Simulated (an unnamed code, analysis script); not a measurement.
# Fe2B: energy against the total moment

Aim: the energy of Fe2B as its total moment is fixed at a series of values, and its answer to a field.

Method: PBE, PAW set soft_1, in the unnamed code.

The database entry behind the starting cell differs from later determinations by our own check (0.1 to 0.3 % short, probably kX units), so it need not match the best structure at ambient conditions.

## Step 1: Set-up

Symmetry: I4/mcm, No. 140, tetragonal system. The conventional cell has a = 5.099 Å, b = 5.099 Å, c = 4.240 Å, α = 90.00°, β = 90.00°, γ = 90.00°. Nearest to Fe lie 4 B at 2.18 Å and 3 Fe at 2.41 to 2.43 Å. Nearest to B lie 2 B at 2.12 Å and 8 Fe at 2.18 Å. Farther neighbours are not listed.

The cell of this run holds 6 atoms, 4 of them with a starting moment; values «a cell» refer to the cell of the run in question.

## Step 2: Two spin channels first

The work starts on two spin channels, which tell the size of the moments.

File input.yaml:

```yaml
crystal:
  lattice:
    - [-2.5495, 2.5495, 2.12]
    - [2.5495, -2.5495, 2.12]
    - [2.5495, 2.5495, -2.12]
  atoms:
    - { symbol: Fe, position: [0.167, 0.667, 0.834], spin: 2.8 }
    - { symbol: Fe, position: [0.333, 0.167, 0.5], spin: 2.8 }
    - { symbol: Fe, position: [0.833, 0.333, 0.166], spin: 2.8 }
    - { symbol: Fe, position: [0.667, 0.833, 0.5], spin: 2.8 }
    - { symbol: B, position: [0.75, 0.75, 0.0] }
    - { symbol: B, position: [0.25, 0.25, 0.0] }
magnetization:
  spin_polarized: true
kpoints:
  mp_grid: { grid: [10, 10, 10] }
hamiltonian:
  xc: pbe
  pseudopotentials: { kind: paw, paw: { folder: soft_1 } }
scf:
  occupations: { method: fermi_dirac, width: 0.05 }
  max_iter: 120
  convergence: { dr2_threshold: 1.0e-08 }
  lower_state_search: "off"
```

On the command line:

```console
dft run input.yaml --threads 2 --pin off --max-ram 5120MiB --backend cpu --events-out ev --progress --plain --runs-dir out
```

Numbers of over 12 decimals in the logs are rounded to 6 here.

The log of the run:

```text
Engine: dft, aarch64-unknown-linux-gnu
Pseudopotentials: kind: paw
Pseudopotential: Fe, paw, valence charge 16, recommended cutoff 420 eV (normal), soft_1/Fe.paw
Pseudopotential: B, paw, valence charge 3, recommended cutoff 420 eV (normal), soft_1/B.paw
Functional definition: PBE
  parameter kappa = 0.804
  parameter beta = 0.066725
  exchange = pbe_x(kappa = kappa, mu = beta*pi^2/3)
  correlation = pbe_c(beta = beta)
Crystal: 6 atoms, lattice volume = 55.120 Å³
Basis set: ecut = 420 eV, 1039 PW (Γ)
Bands: 49, of which v1, the nominal top of the filled ones, is band 35 counted from 1 (34 counted from 0)
Symmetry: 16 space group operations
Space group: I4/mcm (ITA 140), of the structure as read, at distance tolerance 3.8e-5 Å
Magnetic group: BNS 140.541 (UNI 1201), of the structure as read, at distance tolerance 3.8e-5 Å
k-points: 102 of 1000
Non-local potential: Fe, projectors of the file, l = 0: 3, l = 1: 2, l = 2: 3, l = 3: 1
Non-local potential: B, projectors of the file, l = 0: 2, l = 1: 2, l = 2: 1
PAW form: soft (Blöchl's): semilocal exchange-correlation on the pseudo side does not see the compensation charge
PAW one-centre angular grid: Fe, 590 points (default); XC on 64 Gauss nodes
PAW one-centre angular grid: B, 110 points (default); XC on 64 Gauss nodes
Initial density: superposition of atomic densities (chi_scale 0.1, normalization cell)
Starting moments: Σ|m| = 11.2 μB on 4 of 6 sites
Initial wavefunctions: pseudopotential atomic-orbital guess
Functional: x = pbe(κ = 0.804, μ = 0.219515), c = pbe(β = 0.066725)
SCF iter   1: F=—  HF=-18235.767897 eV  |F-HF|=—  |Δ(HF+E_count)|=         —  Δρ=8.61e-2 (↑8.61e-2 ↓3.61e-2)  dr2=4.55e0  dr2_m=1.05e0  M=8.640 μB ∫|m|=9.127 μB  β_m=0.30  ethr=3.10e-3  ⟨swp⟩=5.8  Hψ=31721  notcnv=0  defer=42
preconditioner: auto → Kerker (q_TF=auto, 2.839 Å⁻¹)  [metal: Δε(μ)=0.004 eV  Ē_g=8.388 eV  σ=0.050 eV  W_gap=0.02  n_scr=16 (ndim 8)  ℏωp=30.8 eV  f_vac=0.000  D(μ)=4.57/eV (n_scr^D=54)]
spin=Collinear: Kerker preconditioning applied to the charge; magnetization (m = ρ↑ − ρ↓) channel mixes plain (no charge-response kernel on spin).
SCF iter   2: F=—  HF=-18235.417886 eV  |F-HF|=—  |Δ(HF+E_count)|=   3.50e-1  Δρ=4.32e-2 (↑4.32e-2 ↓2.95e-2)  dr2=6.19e-1  dr2_m=5.54e-1  M=8.447 μB ∫|m|=9.047 μB  β_m=0.30  ethr=3.10e-3  ⟨swp⟩=2.5  Hψ=15354  notcnv=0  defer=815
SCF iter   3: F=—  HF=-18235.434301 eV  |F-HF|=—  |Δ(HF+E_count)|=   1.64e-2  Δρ=2.81e-2 (↑2.81e-2 ↓2.68e-2)  dr2=1.03e-1  dr2_m=3.55e-1  M=8.258 μB ∫|m|=8.946 μB  β_m=0.30  ethr=8.84e-4  ⟨swp⟩=2.0  Hψ=11424  notcnv=0  defer=815
SCF iter   4: F=—  HF=-18235.504592 eV  |F-HF|=—  |Δ(HF+E_count)|=   7.03e-2  Δρ=2.40e-2 (↑2.01e-2 ↓2.40e-2)  dr2=1.47e-2  dr2_m=2.43e-1  M=8.093 μB ∫|m|=8.843 μB  β_m=0.30  ethr=1.47e-4  ⟨swp⟩=3.0  Hψ=18055  notcnv=0  defer=844
SCF iter   5: F=—  HF=-18235.575135 eV  |F-HF|=—  |Δ(HF+E_count)|=   7.05e-2  Δρ=1.91e-2 (↑1.55e-2 ↓1.91e-2)  dr2=1.36e-2  dr2_m=1.50e-1  M=8.001 μB ∫|m|=8.795 μB  β_m=0.30  ethr=2.10e-5  ⟨swp⟩=2.7  Hψ=16595  notcnv=0  defer=839
SCF iter   6: F=—  HF=-18235.606250 eV  |F-HF|=—  |Δ(HF+E_count)|=   3.11e-2  Δρ=1.35e-2 (↑1.35e-2 ↓1.34e-2)  dr2=3.54e-4  dr2_m=9.13e-2  M=7.936 μB ∫|m|=8.761 μB  β_m=0.30  ethr=1.95e-5  ⟨swp⟩=2.1  Hψ=14484  notcnv=0  defer=839
SCF iter   7: F=—  HF=-18235.626625 eV  |F-HF|=—  |Δ(HF+E_count)|=   2.04e-2  Δρ=1.08e-2 (↑1.08e-2 ↓1.07e-2)  dr2=1.64e-4  dr2_m=5.82e-2  M=7.876 μB ∫|m|=8.725 μB  β_m=0.30  ethr=5.06e-7  ⟨swp⟩=2.0  Hψ=17455  notcnv=0  defer=840
SCF iter   8: F=—  HF=-18235.638535 eV  |F-HF|=—  |Δ(HF+E_count)|=   1.19e-2  Δρ=9.02e-3 (↑9.02e-3 ↓8.17e-3)  dr2=4.27e-4  dr2_m=3.73e-2  M=7.829 μB ∫|m|=8.695 μB  β_m=0.30  ethr=2.35e-7  ⟨swp⟩=2.3  Hψ=17864  notcnv=0  defer=837
Mixer restart at iter 8: flushing history
spin-set hold released at iteration 8 (site moments contracting): the magnetisation degrees of freedom join the quasi-Newton model from the next iteration; the mixer history was flushed
SCF iter   9: F=—  HF=-18235.645310 eV  |F-HF|=—  |Δ(HF+E_count)|=   6.78e-3  Δρ=7.34e-3 (↑7.34e-3 ↓6.65e-3)  dr2=2.51e-4  dr2_m=2.47e-2  M=7.788 μB ∫|m|=8.666 μB  β_m=0.52  ethr=2.35e-7  ⟨swp⟩=2.1  Hψ=16203  notcnv=0  defer=837
SCF iter  10: F=—  HF=-18235.655413 eV  |F-HF|=—  |Δ(HF+E_count)|=   1.01e-2  Δρ=2.15e-3 (↑1.81e-3 ↓2.15e-3)  dr2=1.25e-4  dr2_m=1.97e-3  M=7.645 μB ∫|m|=8.554 μB  β_m=0.82  ethr=2.35e-7  ⟨swp⟩=2.1  Hψ=17300  notcnv=0  defer=837
SCF iter  11: F=—  HF=-18235.656234 eV  |F-HF|=—  |Δ(HF+E_count)|=   8.20e-4  Δρ=1.08e-3 (↑1.08e-3 ↓2.61e-4)  dr2=6.11e-4  dr2_m=1.07e-4  M=7.584 μB ∫|m|=8.487 μB  β_m=0.70  ethr=1.78e-7  ⟨swp⟩=2.6  Hψ=17785  notcnv=0  defer=837
SCF iter  12: F=—  HF=-18235.656132 eV  |F-HF|=—  |Δ(HF+E_count)|=   1.02e-4  Δρ=5.19e-4 (↑2.59e-4 ↓5.19e-4)  dr2=2.22e-4  dr2_m=2.00e-5  M=7.577 μB ∫|m|=8.481 μB  β_m=0.64  ethr=1.78e-7  ⟨swp⟩=2.3  Hψ=17529  notcnv=0  defer=837
SCF iter  13: F=—  HF=-18235.656118 eV  |F-HF|=—  |Δ(HF+E_count)|=   1.40e-5  Δρ=1.61e-4 (↑5.34e-5 ↓1.61e-4)  dr2=9.28e-6  dr2_m=4.46e-6  M=7.573 μB ∫|m|=8.472 μB  β_m=0.82  ethr=1.78e-7  ⟨swp⟩=2.3  Hψ=13428  notcnv=0  defer=837
SCF iter  14: F=—  HF=-18235.656130 eV  |F-HF|=—  |Δ(HF+E_count)|=   1.21e-5  Δρ=2.91e-5 (↑2.91e-5 ↓2.77e-5)  dr2=3.38e-8  dr2_m=3.86e-7  M=7.570 μB ∫|m|=8.467 μB  β_m=0.84  ethr=1.33e-8  ⟨swp⟩=2.3  Hψ=14644  notcnv=0  defer=837
SCF iter  15: F=—  HF=-18235.656130 eV  |F-HF|=—  |Δ(HF+E_count)|=   5.18e-7  Δρ=9.51e-6 (↑2.33e-6 ↓9.51e-6)  dr2=3.31e-8  dr2_m=1.50e-8  M=7.569 μB ∫|m|=8.465 μB  β_m=0.92  ethr=1.43e-11  ⟨swp⟩=3.3  Hψ=25532  notcnv=0
SCF iter  16: F=-18235.656130 eV  HF=-18235.656130 eV  |F-HF|=3.38e-10  |Δ(HF+E_count)|=   2.16e-8  Δρ=1.33e-6 (↑9.11e-7 ↓1.33e-6)  dr2=7.93e-10  dr2_m=2.40e-10  M=7.569 μB ∫|m|=8.465 μB  ethr=1.43e-11  ⟨swp⟩=1.1  Hψ=24008  notcnv=0
SCF 1 converged in 16 iterations: F = -18235.656130 eV  dr2 = 7.93e-10
  greatest PAW one-centre occupation: 1.000 electrons in one spin orbital (limit 2), on the Fe atom at site 2 (counted from 0), in its partial waves of l = 1
SCF converged after 16 iterations
Magnetization: 7.5688 μB (38.7844 up, 31.2156 down)
Absolute magnetization: 8.4655 μB (∫|ρ↑−ρ↓|, with the PAW one-centre terms)
Spin contamination: 0.1515 ħ² per cell (⟨S²⟩ above its minimum at these occupations)
Per-site moments (μB) at R_I (Å): [(1.941158, 0.897299), (1.941158, 0.897299), (1.941158, 0.897299), (1.941158, 0.897299), (-0.123129, 0.874500), (-0.123129, 0.874500)]
Free energy (F): -18235.656130 eV
Harris-Foulkes:  -18235.656130 eV  (|F-HF|=3.38e-10)
Internal energy: -18235.619286 eV  (E = F + TS)
E sigma→0 (E₀):  -18235.637708 eV
Entropy (-TS):   -0.036845 eV (-6.141 meV/atom)
Fermi energy:    18.252137 eV
--- Per-component energies (eV) ---
  E_band       = -821.756096
  E_kinetic    = 1422.234524
  E_local      = -8980.537946  (includes V_loc(G=0)·N_el)
  E_nonlocal   = 1167.494462
  E_hartree    = 3758.059510
  E_xc         = -511.242447
  E_vxc        = -650.030812  (∫ρ·V_xc dr)
  E_paw        = -5678.619462  (= ΣΔE_a)
  E_vpaw       = -1297.028920  (= ΣTr[D̂ρ^β])
  E_aug_tail   = -0.003675  (compensation charges beyond the density's cutoff)
  E_ewald      = -9413.004252
  E_smearing   = -0.036845  (= −TS)
  E_closure    = 0.000000  (closes the sum)
  Σ components = -18235.656130   (vs F -18235.656130, Δ=0.00e0)
```

It took 41 s on 2 threads of Arm Neoverse N1, shared host; peak memory 0.58 GiB; 79 s of CPU time.

The column dr2 measures how far the density is from self-consistency, as an energy; F and HF (Harris–Foulkes) agree once it is small.

Spin moment in the atom's sphere by atom:

| atom | spin moment in the atom's sphere (μB) |
| --- | --- |
| Fe1 | 1.94 |
| Fe2 | 1.94 |
| Fe3 | 1.94 |
| Fe4 | 1.94 |
| B5 | -0.12 |
| B6 | -0.12 |

Tables count atoms from 1; parts of the log count from 0.

The run ends ferromagnetic on the main sites, with smaller opposed moments on others, with a net moment of 7.57 μB a cell. Only this order was typed.

## Step 3: Denser mesh

Levels at the Fermi energy are partly filled, so moments and energy differences can hang on the k-mesh, and the state is solved again on a denser one.

input.yaml, the sections that differ from step 2:

```yaml
crystal:
  lattice:
    - [-2.5495, 2.5495, 2.12]
    - [2.5495, -2.5495, 2.12]
    - [2.5495, 2.5495, -2.12]
  atoms:
    - { symbol: Fe, position: [0.167, 0.667, 0.834], spin: 1.94 }
    - { symbol: Fe, position: [0.333, 0.167, 0.5], spin: 1.94 }
    - { symbol: Fe, position: [0.833, 0.333, 0.166], spin: 1.94 }
    - { symbol: Fe, position: [0.667, 0.833, 0.5], spin: 1.94 }
    - { symbol: B, position: [0.75, 0.75, 0.0] }
    - { symbol: B, position: [0.25, 0.25, 0.0] }
kpoints:
  mp_grid: { grid: [12, 12, 12] }
basis:
  ecutwfc: 420.0
checkpoint:
  read: start
  write: ck
  compress: false
  write_wavefunctions: false
  write_every: 100000
# magnetization, hamiltonian, scf: as in step 2
```

The log of the run:

```text
[...]
Per-site moments (μB) at R_I (Å): [(1.941555, 0.897299), (1.941555, 0.897299), (1.941555, 0.897299), (1.941555, 0.897299), (-0.123271, 0.874500), (-0.123271, 0.874500)]
Free energy (F): -18235.656488 eV
[...]
Internal energy: -18235.620312 eV  (E = F + TS)
E sigma→0 (E₀):  -18235.638400 eV
Entropy (-TS):   -0.036177 eV (-6.029 meV/atom)
Fermi energy:    18.249376 eV
[...]
[key lines of the parts left out:]
SCF converged after 5 iterations
Magnetization: 7.5713 μB (38.7857 up, 31.2143 down)
```

Elapsed: 29 s, on 2 threads; peak memory 0.72 GiB.

Spin moment in the atom's sphere by atom:

| atom | spin moment in the atom's sphere (μB) |
| --- | --- |
| Fe1 | 1.94 |
| Fe2 | 1.94 |
| Fe3 | 1.94 |
| Fe4 | 1.94 |
| B5 | -0.12 |
| B6 | -0.12 |

The run ends ferromagnetic on the main sites, with smaller opposed moments on others, with a net moment of 7.57 μB a cell, against 7.57 μB on the first mesh.

## Step 4: Without spin

The state without spin is the zero of E(M).

input.yaml, the sections that differ from step 3:

```yaml
crystal:
  lattice:
    - [-2.5495, 2.5495, 2.12]
    - [2.5495, -2.5495, 2.12]
    - [2.5495, 2.5495, -2.12]
  atoms:
    - { symbol: Fe, position: [0.167, 0.667, 0.834] }
    - { symbol: Fe, position: [0.333, 0.167, 0.5] }
    - { symbol: Fe, position: [0.833, 0.333, 0.166] }
    - { symbol: Fe, position: [0.667, 0.833, 0.5] }
    - { symbol: B, position: [0.75, 0.75, 0.0] }
    - { symbol: B, position: [0.25, 0.25, 0.0] }
scf:
  occupations: { method: fermi_dirac, width: 0.05 }
  max_iter: 120
  convergence: { dr2_threshold: 1.0e-08 }
# kpoints, hamiltonian, basis: as in step 3
# magnetization: removed
# checkpoint: removed
```

On the command line:

```console
dft run input.yaml --threads 1 --pin off --max-ram 2560MiB --backend cpu --events-out ev --progress --plain --runs-dir out
```

The log of the run:

```text
[...]
Crystal: 6 atoms, lattice volume = 55.120 Å³
Basis set: ecut = 420 eV, 1039 PW (Γ)
Bands: 42, of which v1, the nominal top of the filled ones, is band 35 counted from 1 (34 counted from 0)
Symmetry: 16 space group operations
[...]
k-points: 163 of 1728
[...]
SCF iter   1: F=—  HF=-18235.769123 eV  |F-HF|=—  |Δ(HF+E_count)|=         —  Δρ=1.05e-1  dr2=4.81e0  ethr=3.10e-3  ⟨swp⟩=5.9  Hψ=21457  notcnv=0
[...]
SCF iter  10: F=-18234.755137 eV  HF=-18234.755137 eV  |F-HF|=9.24e-10  |Δ(HF+E_count)|=   3.51e-9  Δρ=2.38e-6  dr2=2.26e-9  ethr=1.43e-11  ⟨swp⟩=2.7  Hψ=13814  notcnv=0
SCF 1 converged in 10 iterations: F = -18234.755137 eV  dr2 = 2.26e-9
[...]
SCF converged after 10 iterations
Free energy (F): -18234.755137 eV
[...]
Internal energy: -18234.648322 eV  (E = F + TS)
E sigma→0 (E₀):  -18234.701730 eV
Entropy (-TS):   -0.106815 eV (-17.802 meV/atom)
Fermi energy:    18.121670 eV
[...]
```

It took 34 s on 1 thread; peak memory 0.5 GiB.

The free collinear run lies 901 meV below it.

## Step 5: Without spin, levels printed

input.yaml: that of step 4 with these lines changed.

```diff
@@ -23 +23,3 @@
   ecutwfc: 420.0
+output:
+  eigenvalues: true
```

The log of the run:

```text
[...]
Crystal: 6 atoms, lattice volume = 55.120 Å³
Basis set: ecut = 420 eV, 1039 PW (Γ)
Bands: 42, of which v1, the nominal top of the filled ones, is band 35 counted from 1 (34 counted from 0)
Symmetry: 16 space group operations
[...]
k-points: 163 of 1728
[...]
--- Band table (eV; the first three rows and the last of 163) ---
  k-point 0: bands = [... 31 lower, 17.3109, 17.3109, 17.7036, 18.1564, 18.1564, 18.4345, 19.4853, 20.2404, ... 3 higher]
  k-point 1: bands = [... 31 lower, 17.2067, 17.2791, 17.7885, 18.1519, 18.2029, 18.4437, 19.4186, 19.9718, ... 3 higher]
  k-point 2: bands = [... 31 lower, 17.0227, 17.1896, 17.9260, 18.1395, 18.3038, 18.4688, 19.3082, 19.4481, ... 3 higher]
  k-point 162: bands = [... 31 lower, 17.1772, 17.3767, 17.3767, 18.0136, 18.2881, 18.2881, 18.6363, 18.7711, ... 3 higher]
[key lines of the parts left out:]
SCF converged after 10 iterations
Free energy (F): -18234.755137 eV
Fermi energy:    18.121670 eV
```

Wall time 34 s (1 thread); peak memory 0.5 GiB.

## Step 6: Total moment fixed at 1.094 μB

Two Fermi levels, one a spin, hold the total moment exactly, which reaches states that a free run would leave.

File input.yaml:

```yaml
crystal:
  lattice:
    - [-2.5495, 2.5495, 2.12]
    - [2.5495, -2.5495, 2.12]
    - [2.5495, 2.5495, -2.12]
  atoms:
    - { symbol: Fe, position: [0.167, 0.667, 0.834], spin: 0.2735 }
    - { symbol: Fe, position: [0.333, 0.167, 0.5], spin: 0.2735 }
    - { symbol: Fe, position: [0.833, 0.333, 0.166], spin: 0.2735 }
    - { symbol: Fe, position: [0.667, 0.833, 0.5], spin: 0.2735 }
    - { symbol: B, position: [0.75, 0.75, 0.0] }
    - { symbol: B, position: [0.25, 0.25, 0.0] }
magnetization:
  spin_polarized: true
  initial_magnetization: 1.094
  spin_locking: { lock_magnetization: hard }
kpoints:
  mp_grid: { grid: [12, 12, 12] }
hamiltonian:
  xc: pbe
  pseudopotentials: { kind: paw, paw: { folder: soft_1 } }
scf:
  occupations: { method: fermi_dirac, width: 0.05 }
  max_iter: 120
  convergence: { dr2_threshold: 1.0e-08 }
  lower_state_search: "off"
basis:
  ecutwfc: 420.0
```

The log of the run:

```text
[...]
Crystal: 6 atoms, lattice volume = 55.120 Å³
Basis set: ecut = 420 eV, 1039 PW (Γ)
Bands: 43, of which v1, the nominal top of the filled ones, is band 35 counted from 1 (34 counted from 0)
Symmetry: 16 space group operations
[...]
k-points: 163 of 1728
[...]
Starting moments: Σ|m| = 1.094 μB on 4 of 6 sites
[...]
SCF iter   1: F=—  HF=-18235.981424 eV  |F-HF|=—  |Δ(HF+E_count)|=         —  Δρ=5.83e-2 (↑5.38e-2 ↓5.83e-2)  dr2=5.91e0  dr2_m=1.34e-2  M=1.094 μB ∫|m|=1.144 μB  β_m=0.30  ethr=3.10e-3  ⟨swp⟩=6.1  Hψ=44688  notcnv=0
[...]
SCF iter  14: F=-18234.799903 eV  HF=-18234.799903 eV  |F-HF|=2.98e-10  |Δ(HF+E_count)|=   1.27e-9  Δρ=6.51e-7 (↑6.51e-7 ↓5.38e-7)  dr2=2.29e-10  dr2_m=1.05e-10  M=1.094 μB ∫|m|=1.298 μB  ethr=6.69e-12  ⟨swp⟩=1.0  Hψ=36044  notcnv=0
SCF 1 converged in 14 iterations: F = -18234.799903 eV  dr2 = 2.29e-10
[...]
SCF converged after 14 iterations
Stability checked in part: among states of this total moment the steps that led to this state did not find it unstable. No probe was made; neither looks for a lower state of another moment (fixed_total_moment; see scf.lower_state_search)
Magnetization: 1.0940 μB (35.5470 up, 34.4530 down)
Absolute magnetization: 1.2983 μB (∫|ρ↑−ρ↓|, with the PAW one-centre terms)
[...]
Per-site moments (μB) at R_I (Å): [(0.290321, 0.897299), (0.290321, 0.897299), (0.290321, 0.897299), (0.290321, 0.897299), (-0.024502, 0.874500), (-0.024502, 0.874500)]
Free energy (F): -18234.799903 eV
[...]
Internal energy: -18234.700944 eV  (E = F + TS)
E sigma→0 (E₀):  -18234.750424 eV
Entropy (-TS):   -0.098959 eV (-16.493 meV/atom)
Fermi energy:    18.130778 (↑ 18.052802, ↓ 18.208753) eV
[...]
```

The job ended after 1.8 min (1 thread; peak memory 0.68 GiB).

The energy is -44.8 meV from the state without spin, and the largest site carries 0.290 μB.

## Step 7: Total moment fixed at 2.187 μB

input.yaml, the sections that differ from step 6:

```yaml
crystal:
  lattice:
    - [-2.5495, 2.5495, 2.12]
    - [2.5495, -2.5495, 2.12]
    - [2.5495, 2.5495, -2.12]
  atoms:
    - { symbol: Fe, position: [0.167, 0.667, 0.834], spin: 0.5466 }
    - { symbol: Fe, position: [0.333, 0.167, 0.5], spin: 0.5468 }
    - { symbol: Fe, position: [0.833, 0.333, 0.166], spin: 0.5468 }
    - { symbol: Fe, position: [0.667, 0.833, 0.5], spin: 0.5468 }
    - { symbol: B, position: [0.75, 0.75, 0.0] }
    - { symbol: B, position: [0.25, 0.25, 0.0] }
magnetization:
  spin_polarized: true
  initial_magnetization: 2.187
  spin_locking: { lock_magnetization: hard }
# kpoints, hamiltonian, scf, basis: as in step 6
```

The log of the run:

```text
[...]
Crystal: 6 atoms, lattice volume = 55.120 Å³
Basis set: ecut = 420 eV, 1039 PW (Γ)
Bands: 44, of which v1, the nominal top of the filled ones, is band 35 counted from 1 (34 counted from 0)
Symmetry: 4 space group operations
[...]
k-points: 280 of 1728 (time reversal used)
[...]
Starting moments: Σ|m| = 2.187 μB on 4 of 6 sites
[...]
Per-site moments (μB) at R_I (Å): [(0.577631, 0.897299), (0.577863, 0.897299), (0.577804, 0.897299), (0.577863, 0.897299), (-0.046419, 0.874500), (-0.046419, 0.874500)]
Free energy (F): -18234.917809 eV
[...]
Internal energy: -18234.829853 eV  (E = F + TS)
E sigma→0 (E₀):  -18234.873831 eV
Entropy (-TS):   -0.087956 eV (-14.659 meV/atom)
Fermi energy:    18.141942 (↑ 18.007560, ↓ 18.276323) eV
[...]
[key lines of the parts left out:]
SCF converged after 16 iterations
Magnetization: 2.1870 μB (36.0935 up, 33.9065 down)
```

Run time: 6.1 min. Hardware: 1 thread; peak memory 1 GiB.

The energy is -163 meV from the state without spin, and the largest site carries 0.578 μB.

## Step 8: Total moment fixed at 5.468 μB

input.yaml, the sections that differ from step 7:

```yaml
crystal:
  lattice:
    - [-2.5495, 2.5495, 2.12]
    - [2.5495, -2.5495, 2.12]
    - [2.5495, 2.5495, -2.12]
  atoms:
    - { symbol: Fe, position: [0.167, 0.667, 0.834], spin: 1.367 }
    - { symbol: Fe, position: [0.333, 0.167, 0.5], spin: 1.367 }
    - { symbol: Fe, position: [0.833, 0.333, 0.166], spin: 1.367 }
    - { symbol: Fe, position: [0.667, 0.833, 0.5], spin: 1.367 }
    - { symbol: B, position: [0.75, 0.75, 0.0] }
    - { symbol: B, position: [0.25, 0.25, 0.0] }
magnetization:
  spin_polarized: true
  initial_magnetization: 5.468
  spin_locking: { lock_magnetization: hard }
# kpoints, hamiltonian, scf, basis: as in step 7
```

The log of the run:

```text
[...]
Crystal: 6 atoms, lattice volume = 55.120 Å³
Basis set: ecut = 420 eV, 1039 PW (Γ)
Bands: 46, of which v1, the nominal top of the filled ones, is band 35 counted from 1 (34 counted from 0)
Symmetry: 16 space group operations
[...]
k-points: 163 of 1728
[...]
Starting moments: Σ|m| = 5.468 μB on 4 of 6 sites
[...]
Per-site moments (μB) at R_I (Å): [(1.426208, 0.897299), (1.426208, 0.897299), (1.426208, 0.897299), (1.426208, 0.897299), (-0.106067, 0.874500), (-0.106067, 0.874500)]
Free energy (F): -18235.461720 eV
[...]
Internal energy: -18235.409129 eV  (E = F + TS)
E sigma→0 (E₀):  -18235.435424 eV
Entropy (-TS):   -0.052590 eV (-8.765 meV/atom)
Fermi energy:    18.150446 (↑ 17.995643, ↓ 18.305249) eV
[...]
[key lines of the parts left out:]
SCF converged after 10 iterations
Magnetization: 5.4680 μB (37.7340 up, 32.2660 down)
```

It took 73 s on 1 thread; peak memory 0.7 GiB.

The energy is -707 meV from the state without spin, and the largest site carries 1.43 μB, while atom no. 5 (B) stands against the total with -0.11 μB.

(Continued in part 2 of 2.)

[Logs and program files are shortened in this print: banners, set-up blocks, solver, clock and traceback lines can be left out without a mark of their own.]

[Logs are printed without paths, hosts, clocks, repeated set-up lines and the standing remarks that a program may print on its own settings, such as how far it seeks lower states.]

[Hosts, paths, dates, database ids (printed as entryN), source tags and the programs' standing remarks are cut or masked in the printed files.]
